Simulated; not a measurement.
# SnSe2 (1T monolayer): converging the G0W0 gap

Aim: see how the G0W0 gap of SnSe2 (1T monolayer) on PBE moves with empty bands and screening cutoff, and what each rung costs.

Main program and level: unnamed code; G0W0 on PBE, plane waves, PAW; PAW set soft_1.

## (1) The starting structure

The cell holds 3 atoms: 1 Sn and 2 Se. Its edges and angles: a = 3.829 Å, b = 3.829 Å, c = 29.600 Å, α = 90.0°, β = 90.0°, γ = 120.0°. Vacuum lies along c.

The structure was relaxed with PBE-D3(BJ). The runs that relaxed it are not among those shown. The Coulomb interaction is cut off across the vacuum.

## (2) 224 empty bands, screening to 41 eV

Now the one-shot GW correction: screening in the RPA, then the self-energy of the levels asked for. This step takes PAW set soft_1 files.

Input file input.yaml:

```yaml
crystal:
  lattice:
    - [3.8291225176, 0.0, 0.0]
    - [-1.9145612588, 3.3161173744, 0.0]
    - [0.0, 0.0, 29.6]
  atoms:
    - { symbol: Sn, position: [0.0, 0.0, 0.5] }
    - { symbol: Se, position: [0.3333333333, 0.6666666667, 0.5539893246] }
    - { symbol: Se, position: [0.6666666667, 0.3333333333, 0.4460106754] }
  periodic: [true, true, false]
kpoints:
  mp_grid: { grid: [6, 6, 1] }
hamiltonian:
  xc: pbe
  pseudopotentials: { kind: paw, paw: { folder: soft_1 } }
scf:
  occupations: { method: fixed }
gw:
  n_empty_bands: 224
  ecut_chi: 41
  qp_bands: [v2, c2]
  qp_kpoints: band_edges
  screening: { model: contour_deformation }
```

Started as:

```sh
$ dft run input.yaml --threads 8 --pin off --max-ram 17510MiB --backend cpu --events-out ev --progress --plain --runs-dir out
```

Numbers of over 12 decimals in the logs are rounded to 6 here.

Output:

```text
Engine: dft, aarch64-unknown-linux-gnu
Pseudopotentials: kind: paw
Pseudopotential: Sn, paw, valence charge 14, recommended cutoff 420 eV (normal), soft_1/Sn.paw
Pseudopotential: Se, paw, valence charge 16, recommended cutoff 420 eV (normal), soft_1/Se.paw
Functional definition: PBE
  parameter kappa = 0.804
  parameter beta = 0.066725
  exchange = pbe_x(kappa = kappa, mu = beta*pi^2/3)
  correlation = pbe_c(beta = beta)
Crystal: 3 atoms, lattice volume = 375.855 Å³
Basis set: ecut = 420 eV, 7323 PW (Γ)
Bands: 28, of which v1, the nominal top of the filled ones, is band 23 counted from 1 (22 counted from 0)
Symmetry: 12 space group operations
Space group: P-3m1 (ITA 164), of the structure as read, at distance tolerance 7.2e-5 Å
k-points: 7 of 36
Non-local potential: Sn, projectors of the file, l = 0: 2, l = 1: 2, l = 2: 2, l = 3: 1
Non-local potential: Se, projectors of the file, l = 0: 2, l = 1: 2, l = 2: 3, l = 3: 1
PAW form: soft (Blöchl's): semilocal exchange-correlation on the pseudo side does not see the compensation charge
PAW one-centre angular grid: Sn, 590 points (default); XC on 64 Gauss nodes
PAW one-centre angular grid: Se, 590 points (default); XC on 64 Gauss nodes
Initial density: superposition of atomic densities (neutral atoms: chi_scale 0, normalization atom)
Initial wavefunctions: pseudopotential atomic-orbital guess
Functional: x = pbe(κ = 0.804, μ = 0.219515), c = pbe(β = 0.066725)
iter 1 solved again at ethr=2.26e-3 eV; its pass at ethr=3.10e-3 eV (dr2=1.04e0 eV) is discarded
SCF iter   1: F=—  HF=-16963.748054 eV  |F-HF|=—  |Δ(HF+E_count)|=         —  Δρ=1.36e-2  dr2=1.05e0  ethr=2.26e-3  ⟨swp⟩=1.7  Hψ=1072  notcnv=0  defer=18
preconditioner: auto → Resta (q_TF=auto, 1.922 Å⁻¹)  ε∞=1.4  [insulator: Δε(μ)=1.096 eV  Ē_g=15.762 eV  n_scr=36 (ndim 8)  ℏωp=9.8 eV  f_vac=0.763  ε∞_Penn≈1.4  vacuum switching on, ρ_ref=1.8e-2 e/Å³]
SCF iter   2: F=—  HF=-16963.485411 eV  |F-HF|=—  |Δ(HF+E_count)|=   2.63e-1  Δρ=5.94e-3  dr2=1.59e-1  ethr=2.26e-3  ⟨swp⟩=4.3  Hψ=348  notcnv=0  defer=20
SCF iter   3: F=—  HF=-16963.467294 eV  |F-HF|=—  |Δ(HF+E_count)|=   1.81e-2  Δρ=3.14e-3  dr2=3.93e-2  ethr=3.45e-4  ⟨swp⟩=3.7  Hψ=360  notcnv=0  defer=20
SCF iter   4: F=—  HF=-16963.463788 eV  |F-HF|=—  |Δ(HF+E_count)|=   3.51e-3  Δρ=9.36e-4  dr2=2.53e-3  ethr=8.53e-5  ⟨swp⟩=3.4  Hψ=298  notcnv=0  defer=20
SCF iter   5: F=—  HF=-16963.464075 eV  |F-HF|=—  |Δ(HF+E_count)|=   2.87e-4  Δρ=1.48e-4  dr2=5.72e-5  ethr=5.50e-6  ⟨swp⟩=3.0  Hψ=329  notcnv=0  defer=20
SCF iter   6: F=—  HF=-16963.464105 eV  |F-HF|=—  |Δ(HF+E_count)|=   3.00e-5  Δρ=4.58e-5  dr2=5.26e-6  ethr=1.24e-7  ⟨swp⟩=3.3  Hψ=390  notcnv=0  defer=20
SCF iter   7: F=—  HF=-16963.464108 eV  |F-HF|=—  |Δ(HF+E_count)|=   3.09e-6  Δρ=1.17e-5  dr2=3.31e-7  ethr=1.14e-8  ⟨swp⟩=3.0  Hψ=313  notcnv=0  defer=20
SCF iter   8: F=-16963.464108 eV  HF=-16963.464108 eV  |F-HF|=1.48e-9  |Δ(HF+E_count)|=   2.17e-7  Δρ=1.54e-6  dr2=6.02e-9  ethr=2.17e-10  ⟨swp⟩=20.6  Hψ=1233  notcnv=0
SCF 1 converged in 8 iterations: F = -16963.464108 eV  dr2 = 6.02e-9
  greatest PAW one-centre occupation: 1.000 electrons in one spin orbital (limit 2), on the Se atom at site 2 (counted from 0), in its partial waves of l = 2
NSCF: frozen V_eff on 7 k-points
G₀W₀ screening: q 1/7
[... further progress lines ...]
SCF converged after 8 iterations
Free energy (F): -16963.464108 eV
Harris-Foulkes:  -16963.464108 eV  (|F-HF|=1.48e-9)
Internal energy: -16963.464108 eV  (E = F + TS)
E sigma→0 (E₀):  -16963.464108 eV
Fermi energy:    -5.980821 eV
--- Per-component energies (eV) ---
  E_band       = -1498.823903
  E_kinetic    = 389.212823
  E_local      = -93397.963990  (includes V_loc(G=0)·N_el)
  E_nonlocal   = -563.662609
  E_hartree    = 46518.247639
  E_xc         = -295.030946
  E_vxc        = -259.745457  (∫ρ·V_xc dr)
  E_paw        = -8631.799618  (= ΣΔE_a)
  E_vpaw       = -703.164752  (= ΣTr[D̂ρ^β])
  E_aug_tail   = -0.000466  (compensation charges beyond the density's cutoff)
  E_ewald      = 39017.533060
  E_smearing   = -0.000000  (= −TS)
  E_closure    = 0.000000  (closes the sum)
  Σ components = -16963.464108   (vs F -16963.464108, Δ=0.00e0)
--- Band table (eV; the first three rows and the last of 7) ---
  k-point 0: bands = [... 19 lower, -6.4301, -6.4301, -6.0429, -6.0429, -4.3816, -2.8575, -1.3477, -1.3477, ... 1 higher]
  k-point 1: bands = [... 19 lower, -7.2253, -7.0877, -6.9372, -5.9808, -3.7340, -2.1118, -1.0358 (-1.0358°), -0.8101, ... 1 higher]
  k-point 2: bands = [... 19 lower, -8.2313, -7.8639, -6.7285, -6.1902, -4.6768, -1.7998, -0.5925, -0.2720, ... 1 higher]
  k-point 6: bands = [... 19 lower, -9.6011, -9.2336, -6.8415, -6.8415, -4.1753, -0.7480, -0.7480, 0.6122, ... 1 higher]
  ° read free of the cell's end (the report's vacuum.weakly_bound_levels)
--- G₀W₀: contour deformation, 7 samples at zero and on the imaginary axis and 3 off it, 36 q-points, 224 empty bands' worth ---
  eigenvalues of the whole cell's RPA ε∞ on this k-mesh (on a slab, of 1 + 4πα/V) = 1.1720, 3.3459, 3.3459; static W/v taken at q = 0 is 0.505263
  bands read: the sum over 247 bands ends inside a degenerate multiplet in 1 slot, whose members it reads at an even weight; the widest, k=6: bands 247 to 248 (counted from 1) at 1/2 each
  gw.qp_kpoints: band_edges: 6 of 7 stored k-points solved, in 1 pass; an edge of the gap read off the rows below is read off those points alone
    valence top: of the k-points left out ik 5 came nearest to being solved in a further pass, in band 23 (counted from 1, as in the quasiparticle table): it holds the edge there only if its correction is more favourable than any solved in that band by at least 0.546 eV; those differ by 0.133 eV
    conduction bottom: of the k-points left out ik 5 came nearest to being solved in a further pass, in band 24 (counted from 1, as in the quasiparticle table): it holds the edge there only if its correction is more favourable than any solved in that band by at least 0.877 eV; those differ by 0.162 eV
    ik  band        ε_KS         Σx   Σc(E_QP)       V_xc       Z   E_QP_lin       E_QP  E_QP is
     0    22     -6.0429   -17.4890     1.8022   -15.4998  0.7186    -6.2312    -6.2299  root
     0    23     -6.0429   -17.4890     1.8022   -15.4998  0.7186    -6.2312    -6.2299  root
     0    24     -4.3816   -11.1424    -2.4968   -14.4212  0.7587    -3.5765    -3.5997  root
     0    25     -2.8575    -8.1766    -3.4306   -12.2917  0.7637    -2.1581    -2.1730  root
     1    22     -6.9372   -16.4303     2.3106   -13.7624  0.6981    -7.3029    -7.2946  root
     1    23     -5.9808   -17.4697     1.8199   -15.4580  0.7200    -6.1738    -6.1726  root
     1    24     -3.7340   -11.8178    -2.7478   -15.4334  0.7323    -2.8349    -2.8663  root
     1    25     -2.1118    -7.7629    -3.4154   -11.8602  0.7670    -1.4122    -1.4299  root
     2    22     -6.7285   -16.8928     2.2894   -14.2661  0.7025    -7.0717    -7.0658  root
     2    23     -6.1902   -17.3707     1.9125   -15.2317  0.7150    -6.4186    -6.4167  root
     2    24     -4.6768   -10.7045    -2.6114   -14.0760  0.7436    -3.8959    -3.9167  root
     2    25     -1.7998    -7.8910    -3.4866   -12.0714  0.7579    -1.0937    -1.1060  root
     3    22     -6.7162   -16.8703     2.2223   -14.3167  0.7020    -7.0516    -7.0475  root
     3    23     -6.3127   -17.3413     1.9657   -15.1349  0.7112    -6.5558    -6.5533  root
     3    24     -5.1950   -10.7103    -2.3911   -13.8122  0.7455    -4.4677    -4.4841  root
     3    25     -1.8866    -7.7571    -3.5099   -11.9378  0.7669    -1.1943    -1.2157  root
     4    22     -6.9044   -16.4799     2.0436   -14.1468  0.6958    -7.1978    -7.1938  root
     4    23     -6.4742   -16.9590     2.1353   -14.5175  0.7108    -6.7845    -6.7804  root
     4    24     -3.7951   -11.8600    -2.8005   -15.5334  0.7267    -2.8827    -2.9222  root
     4    25     -1.2841    -7.8064    -3.6752   -12.2273  0.7563    -0.5135    -0.5385  root
     6    22     -6.8415   -16.8288     2.2572   -14.2513  0.6975    -7.1686    -7.1617  root
     6    23     -6.8415   -16.8288     2.2572   -14.2513  0.6975    -7.1686    -7.1617  root
     6    24     -4.1753   -11.0837    -2.7457   -14.6533  0.7317    -3.3225    -3.3514  root
     6    25     -0.7480    -7.8996    -3.7265   -12.3685  0.7474     0.0277    -0.0055  root
```

Elapsed: 29 s, on 8 threads of Arm Neoverse V1, shared host; peak memory 2.2 GiB.

Reading the cycles: dr2 is the Hartree energy of the density residual (eV), the measure of convergence; HF is the Harris–Foulkes estimate of the energy, which meets the free energy F at convergence.

Numbers from this step:

```yaml
bands_summed: 247
plane_waves_in_the_screening_matrix: 181
q_points_in_the_mesh: 36
g0w0_gap_on_the_mesh: 1.688 eV
k_of_the_valence_top: 0, 0.1667, 0
k_of_the_conduction_bottom: 0, -0.5, 0
starting_gap_on_the_mesh: 0.7858 eV
z_at_the_valence_top: 0.7200
z_at_the_conduction_bottom: 0.7455
least_direct_g0w0_gap_on_the_computed_points: 2.069 eV
```

The gap on the mesh goes from 0.79 eV to 1.69 eV, a correction of +0.90 eV. Between the two edge states, bare exchange in place of the xc potential would open the gap by 5.11 eV, and correlation takes back 4.21 eV.

## (3) 554 empty bands, screening to 75 eV

Another rung: the empty bands reach about as high as the screening cutoff, so the two stay in balance.

input.yaml: that of step 2 with these lines changed.

```diff
@@ -17,5 +17,6 @@
   occupations: { method: fixed }
+  convergence: { dr2_threshold: 1.0e-10 }
 gw:
-  n_empty_bands: 224
-  ecut_chi: 41
+  n_empty_bands: 554
+  ecut_chi: 75.0
   qp_bands: [v2, c2]
```

Output:

```text
[...]
Crystal: 3 atoms, lattice volume = 375.855 Å³
Basis set: ecut = 420 eV, 7323 PW (Γ)
Bands: 28, of which v1, the nominal top of the filled ones, is band 23 counted from 1 (22 counted from 0)
Symmetry: 12 space group operations
[...]
k-points: 7 of 36
[...]
SCF iter  10: F=-16963.464108 eV  HF=-16963.464108 eV  |F-HF|=5.09e-11  |Δ(HF+E_count)|=  1.24e-10  Δρ=6.78e-8  dr2=1.39e-11  ethr=1.00e-12  ⟨swp⟩=21.3  Hψ=1246  notcnv=0
SCF 1 converged in 10 iterations: F = -16963.464108 eV  dr2 = 1.39e-11
[...]
NSCF: frozen V_eff on 7 k-points
G₀W₀ screening: q 1/7
[... further progress lines ...]
SCF converged after 10 iterations
Free energy (F): -16963.464108 eV
[...]
Internal energy: -16963.464108 eV  (E = F + TS)
E sigma→0 (E₀):  -16963.464108 eV
Fermi energy:    -5.980864 eV
[...]
--- Band table (eV; the first three rows and the last of 7) ---
  k-point 0: bands = [... 19 lower, -6.4301, -6.4301, -6.0430, -6.0430, -4.3816, -2.8576, -1.3478, -1.3478, ... 1 higher]
  k-point 1: bands = [... 19 lower, -7.2254, -7.0877, -6.9372, -5.9809, -3.7341, -2.1118, -1.0358 (-1.0358°), -0.8102, ... 1 higher]
  k-point 2: bands = [... 19 lower, -8.2313, -7.8639, -6.7285, -6.1902, -4.6768, -1.7998, -0.5925, -0.2721, ... 1 higher]
  k-point 6: bands = [... 19 lower, -9.6012, -9.2336, -6.8415, -6.8415, -4.1754, -0.7480, -0.7480, 0.6121, ... 1 higher]
  ° read free of the cell's end (the report's vacuum.weakly_bound_levels)
[...]
0    22     -6.0430   -17.4890     1.5201   -15.4998  0.7122    -6.5209    -6.5121  root
     0    23     -6.0430   -17.4890     1.5201   -15.4998  0.7122    -6.5209    -6.5121  root
     0    24     -4.3816   -11.1425    -2.7595   -14.4212  0.7560    -3.8534    -3.8624  root
     0    25     -2.8576    -8.1766    -3.6389   -12.2917  0.7632    -2.3741    -2.3814  root
     1    22     -6.9372   -16.4303     2.0774   -13.7623  0.6938    -7.5492    -7.5278  root
     1    23     -5.9809   -17.4697     1.5322   -15.4580  0.7137    -6.4691    -6.4604  root
     1    24     -3.7341   -11.8178    -3.0501   -15.4334  0.7281    -3.1559    -3.1687  root
     1    25     -2.1118    -7.7629    -3.6291   -11.8602  0.7675    -1.6353    -1.6436  root
[...]
6    22     -6.8415   -16.8288     2.0155   -14.2513  0.6921    -7.4206    -7.4035  root
     6    23     -6.8415   -16.8288     2.0155   -14.2513  0.6921    -7.4206    -7.4035  root
     6    24     -4.1754   -11.0837    -3.0266   -14.6533  0.7276    -3.6213    -3.6323  root
     6    25     -0.7480    -7.8996    -3.9550   -12.3685  0.7433    -0.2191    -0.2341  root
```

Elapsed: 2.5 min, on 8 threads; peak memory 5.8 GiB; 19 min of CPU time.

This step gave:

- bands summed: 577
- plane waves in the screening matrix: 563
- q-points in the mesh: 36
- G0W0 gap on the mesh: 1.717 eV
- k of the valence top: 0, 0.1667, 0
- k of the conduction bottom: 0, -0.5, 0
- starting gap on the mesh: 0.7858 eV
- Z at the valence top: 0.7137
- Z at the conduction bottom: 0.7419
- least direct G0W0 gap on the computed points: 2.076 eV

Against the run with 6×6×1 mesh, 224 empty bands, screening to 41 eV, PAW set soft_1 files, the gap moves by +0.03 eV.

## (4) Side by side

Times are wall times on 8 threads of Arm Neoverse V1, shared host, good to a factor of about two.

```
 mesh           files            frequency  bands summed  cutoff (eV)  start (eV)  G0W0 (eV)     time  host memory (GiB)
6×6×1  PAW set soft_1  contour deformation           247           41       0.786      1.688     29 s                2.2
6×6×1  PAW set soft_1  contour deformation           577           75       0.786      1.717  2.5 min                5.8
```

The parts of the quasiparticle energy at the two band edges (eV; QP = start + Σx + Σc − Vxc):

```
      run               edge  start      Σx     Σc     Vxc     Z     QP
247 bands        valence top  -5.98  -17.47   1.82  -15.46  0.72  -6.17
247 bands  conduction bottom  -5.20  -10.71  -2.39  -13.81  0.75  -4.48
577 bands        valence top  -5.98  -17.47   1.53  -15.46  0.71  -6.46
577 bands  conduction bottom  -5.20  -10.71  -2.65  -13.81  0.74  -4.74
```

## (5) Summary of results

```json
{
  "247 bands, 41 eV": "1.688 eV",
  "577 bands, 75 eV": "1.717 eV",
  "estimated limit in bands and cutoff": "1.74 eV",
  "mesh and start": "6×6×1, PBE"
}
```

What this shows: A line in one over the bands through the two rungs gives 1.74 eV, +0.02 eV from the top rung; with two points alone it is an unchecked estimate. The rungs stand 0.05 eV (247 bands) and 0.02 eV (577 bands) from it. From 247 to 577 bands the gap moves by +0.03 eV while the time grows 5.2-fold. Σc changes by −0.29 eV at the valence top and −0.26 eV at the conduction bottom, so the levels themselves move more than the gap between them. The mesh in the plane is coarse for a sheet; gap and any exciton binding can still move on denser ones. The many-body steps are scalar-relativistic: spin-orbit coupling is not in them.

[Paths, hosts, dates, memory and timing lines, banners, echoed tables and standing remarks are left out of the program output.]

[Logs are printed without paths, hosts, clocks, repeated set-up lines and the standing remarks that a program may print on its own settings, such as how far it seeks lower states.]

[Runs of the session that timed out or met a known fault of the program may be left out.]

[Cells called generated may have been cut or substituted from an entry of the Crystallography Open Database or the Materials Project.]

[Hosts, paths, dates, database ids (printed as entryN), source tags and the programs' standing remarks are cut or masked in the printed files.]
